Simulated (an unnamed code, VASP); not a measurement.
# TiTeSe: VASP beside the unnamed code, part 2 of 2

Aim: how closely do two programs agree when they are given the same cell, functional and k mesh? Of the first pair: The structure shown is the start of the unnamed-code relaxation below; VASP solves that cell, so the two are compared at the walk's first step.

VASP 6.6.1 and the unnamed code.

So far: Starting point; the unnamed code: relaxation, revPBE; VASP: single point, revPBE, start cell, pair 1.

## 3. VASP: single point, revPBE, start cell, pair 1 (continued)

Level of this step: revPBE, no spin polarisation; plane waves and PAW (Te, Se, Ti_sv) (VASP).

Numbers of over 12 decimals in the logs are rounded to 6 here.

From OUTCAR (step 3):

```text
ion  position               nearest neighbor table
   1  0.667  0.333  0.369-   3 2.89   3 2.89   3 2.89
   2  0.333  0.667  0.263-   3 2.49   3 2.49   3 2.49
   3  0.000  0.000  0.305-   2 2.49   2 2.49   2 2.49   1 2.89   1 2.89   1 2.89

  LATTYP: Found a hexagonal cell.
 ALAT       =     3.7242140000
 C/A-ratio  =     8.1026887821

 Subroutine GETGRP returns: Found  6 space group operations
 (whereof  6 operations were pure point group operations)

The static configuration has the point symmetry C_3v.

 Found      8 irreducible k-points:

   k-points           NKPTS =      8   k-points in BZ     NKDIM =      8   number of bands    NBANDS=     18

   dimension x,y,z NGX =    24 NGY =   24 NGZ =  200
   dimension x,y,z NGXF=    48 NGYF=   48 NGZF=  400

   ENCUT  =  400.0 eV  29.40 Ry    5.42 a.u.   6.07  6.07 49.21*2*pi/ulx,y,z

   NELECT =      24.0000    total number of electrons

 k-points in reciprocal lattice and weights: Automatic mesh
   0.00000000  0.00000000  0.00000000       0.020
   0.14285714  0.00000000  0.00000000       0.122
   0.28571429  0.00000000  0.00000000       0.122
   0.42857143  0.00000000  0.00000000       0.122
   0.14285714  0.14285714  0.00000000       0.122
   0.28571429  0.14285714  0.00000000       0.245
   0.42857143  0.14285714  0.00000000       0.122
   0.28571429  0.28571429  0.00000000       0.122

 dipolmoment           0.000000      0.000000      0.005468 electrons x Angstroem

 average (electrostatic) potential at core
       1 -96.7778       2 -61.0202       3 -84.5685

 E-fermi :  -2.4785

 k-point     1 :       0.0000    0.0000    0.0000
  band No.  band energies     occupation
    ...
      6     -14.0150      2.00000
      7      -6.9997      2.00000
      8      -5.3399      2.00000
      9      -5.3399      2.00000
     10      -4.2635      2.00000
     11      -2.3324      0.10226
     12      -2.3324      0.10226
     13      -1.6757      0.00000
     14      -1.6757      0.00000
     15      -1.5059      0.00000
    ...

 k-point     2 :       0.1429    0.0000    0.0000
  band No.  band energies     occupation
    ...
      8      -5.8746      2.00000
      9      -5.3158      2.00000
     10      -3.9557      2.00000
     11      -3.4098      2.00000
     12      -2.7697      1.99411
     13      -2.0975      0.00098
     14      -1.3970      0.00000
     15      -1.2152      0.00000
     16      -0.1025      0.00000
     17       0.4717      0.00000
    ...

 k-point     3 :       0.2857    0.0000    0.0000
  band No.  band energies     occupation
    ...
      8      -6.2112      2.00000
      9      -5.3055      2.00000
     10      -5.2607      2.00000
     11      -3.9319      2.00000
     12      -3.2057      2.00000
     13      -2.3174      0.07681
     14      -1.4252      0.00000
     15      -1.4080      0.00000
     16      -0.1596      0.00000
     17       0.3134      0.00000
    ...

  Total        0.3468359      0.3468359      0.1336891      0.0000000      0.0000000      0.0000000
  in kB        1.5331015      1.5331015      0.5909393      0.0000000      0.0000000      0.0000000
  external PRESSURE =       1.2190474 kB  Pullay stress =       0.0000000 kB

  energy-cutoff  :      400.00
  volume of cell :      362.46
      direct lattice vectors                 reciprocal lattice vectors
     3.724214000  0.000000000  0.000000000     0.268513034  0.155026069  0.000000000
    -1.862107000  3.225264000  0.000000000     0.000000000  0.310052138  0.000000000
     0.000000000  0.000000000 30.176147000     0.000000000  0.000000000  0.033138757

 POSITION                                       TOTAL-FORCE (eV/Angst)
 -----------------------------------------------------------------------------------
      1.86211      1.07509     11.13641         0.000000     -0.000000     -0.463312
     -0.00000      2.15018      7.94833        -0.000000      0.000000     -0.887644
      0.00000      0.00000      9.20585        -0.000000     -0.000000      1.350956
 -----------------------------------------------------------------------------------
    total drift:                               -0.000000      0.000000      0.000486

  FREE ENERGIE OF THE ION-ELECTRON SYSTEM (eV)
  ---------------------------------------------------
  free  energy   TOTEN  =       -16.3068525958 eV

  energy  without entropy=      -16.2960857548  energy(sigma->0) =      -16.30146918

 vacuum level on the upper side and lower side of the slab         2.234         2.152

 total charge
# of ion       s       p       d       tot
------------------------------------------
    1        1.389   1.946   0.029   3.364
    2        1.459   2.434   0.032   3.926
    3        2.171   6.131   1.840  10.141
--------------------------------------------------
tot          5.019  10.511   1.900  17.430

[... 3 further parts left out ...]
```

This run has no spin polarisation, so a moment on Ti, if there is one, isn't seen.

## 4. Comparison

Known differences besides the potentials themselves: the unnamed code cuts the interaction across the vacuum, VASP repeats the sheet with a dipole correction (LDIPOL); the data sets hold 44 valence electrons in the unnamed code (on its default PAW (the set named soft_2) files) and 24 in VASP; the cutoff is 420 eV in the unnamed code and 400 eV in VASP; the unnamed code makes its cores anew for this functional, VASP keeps those of its PBE data sets. Total energies have different zeros and are not compared.

Forces (eV/Å; atoms numbered as in POSCAR):

```csv
atom,"unnamed code x, y, z","VASP x, y, z"
Te1,"0.000, 0.000, -0.473","0.000, 0.000, -0.463"
Se2,"0.000, 0.000, -0.868","0.000, 0.000, -0.888"
Ti3,"0.000, 0.000, 1.340","0.000, 0.000, 1.351"
```

The forces differ by 8.2 meV/Å r.m.s., which is 1.5 % of the r.m.s. force of 0.561 eV/Å (both taken over all components). Where the cell holds vacuum, a pressure given here is an average over it and none of the material.

## 5. The unnamed code: relaxation, revPBE

This run makes the geometry at which the two programs are then compared.

The structure compared here is the end of the unnamed-code relaxation.

This is the run of step 2 again, met here at its other cell.

## 6. VASP: single point, revPBE, relaxed cell, pair 2

The same cell, functional, mesh and smearing now go to VASP, with its own data sets.

Contents of INCAR:

```
SYSTEM = TiTeSe
PREC = Accurate
ENCUT = 400
EDIFF = 1E-06
NELM = 120
ISMEAR = -1
SIGMA = 0.05
LREAL = .FALSE.
ALGO = Normal
GGA = RE
NBANDS = 18
LASPH = .TRUE.
LORBIT = 11
LWAVE = .FALSE.
LCHARG = .FALSE.
ISIF = 2
LDIPOL = .TRUE.
IDIPOL = 3
DIPOL = 0.5 0.5 0.312
LVHAR = .TRUE.
GGA_COMPAT = .FALSE.
NELMDL = -8
```

Contents of POSCAR:

```
TiTeSe
1.0
    3.6967500783     -0.0000000029      0.0000000000
   -1.8483750366      3.2014794807      0.0000000000
    0.0000000000      0.0000000000     30.1761469914
Te Se Ti
1 1 1
Direct
    0.6666666667      0.3333333333      0.3688886830
    0.3333333333      0.6666666667      0.2609990151
    0.0000000000      0.0000000000      0.3076270883
```

Contents of KPOINTS:

```
Automatic mesh
0
Gamma
7 7 1
0 0 0
```

Potentials, in the order of the species: Te, Se and Ti_sv (PBE family, release 64).

Run with:

```bash
mpirun -np 1 vasp_std
```

The log of the run:

```text
[banner, memory and clock lines left out]
running    1 mpi-ranks, on    1 nodes
[...]
[... a notice as in an earlier step ...]

 LDA part: xc-table for (Slater+PW92), standard interpolation
 POSCAR, INCAR and KPOINTS ok, starting setup
[...]
entering main loop
       N       E                     dE             d eps       ncg     rms          rms(c)
DAV:   1     0.142508301975E+03    0.14251E+03   -0.94125E+03   360   0.804E+02
DAV:   2     0.187002023445E+01   -0.14064E+03   -0.13696E+03   374   0.215E+02
DAV:   3    -0.180655873145E+02   -0.19936E+02   -0.19855E+02   528   0.720E+01
DAV:   4    -0.191016830268E+02   -0.10361E+01   -0.10303E+01   390   0.157E+01
[...]
DAV:  28    -0.163908324807E+02   -0.17006E-05   -0.27884E-08   202   0.656E-04    0.244E-04
DAV:  29    -0.163908344870E+02   -0.20063E-05   -0.64402E-08   232   0.597E-04    0.402E-04
DAV:  30    -0.163908349868E+02   -0.49975E-06   -0.94062E-09   186   0.461E-04
   1 F= -.16390835E+02 E0= -.16385623E+02  d E =-.104233E-01
```

OUTCAR, selected parts (step 6):

```text
  Total       -0.0298860     -0.0298860     -0.0351517     -0.0000000      0.0000000     -0.0000000
  in kB       -0.1340736     -0.1340736     -0.1576965     -0.0000000      0.0000000     -0.0000000
  external PRESSURE =      -0.1419479 kB  Pullay stress =       0.0000000 kB

 POSITION                                       TOTAL-FORCE (eV/Angst)
 -----------------------------------------------------------------------------------
      1.84838      1.06716     11.13164        -0.000000      0.000000      0.010541
      0.00000      2.13432      7.87594         0.000000     -0.000000     -0.022419
      0.00000      0.00000      9.28300        -0.000000     -0.000000      0.011877
 -----------------------------------------------------------------------------------
    total drift:                               -0.000000     -0.000000      0.000830

  FREE ENERGIE OF THE ION-ELECTRON SYSTEM (eV)
  ---------------------------------------------------
  free  energy   TOTEN  =       -16.3908349868 eV

  energy  without entropy=      -16.3804116874  energy(sigma->0) =      -16.38562334

[... 1 part as in an earlier step ...]

[... 2 further parts left out ...]
[key lines of the parts left out:]
E-fermi :  -2.6685
```

## 7. Differences

What differs besides the data sets and the points named for the pairs above, as far as they apply: the data sets hold 44 valence electrons in the unnamed code (on its default PAW (the set named soft_2) files) and 24 in VASP. Total energies have different zeros and are not compared.

The largest component of a force difference here is 18 meV/Å. Where the cell holds vacuum, a pressure given here is an average over it and none of the material.

## 8. Summary of results

```
r.m.s. force difference (single point, revPBE, start cell, pair 1)   : 1.5 % of the r.m.s. force
r.m.s. force difference (single point, revPBE, relaxed cell, pair 2) : 7.2 meV/Å
```

In words: The r.m.s. force difference is 7.2 meV/Å (single point, revPBE, relaxed cell, pair 2), within the 12 meV/Å picked in this series as the mark of a large difference. The data sets hold unlike numbers of valence electrons (44 in the unnamed code and 24 in VASP), so part of the differences may come from the potentials. Such differences can come from data sets, numerical settings and the points named under the comparisons, not from the functional's error against experiment.

[Lines on the potential files, build, host, timing and source positions are cut from VASP's logs without a mark.]

[Logs are printed without paths, hosts, clocks, repeated set-up lines and the standing remarks that a program may print on its own settings, such as how far it seeks lower states.]

[Hosts, paths, dates, database ids (printed as entryN), source tags and the programs' standing remarks are cut or masked in the printed files.]

[VASP runs that did not converge can be left out without a line of their own.]
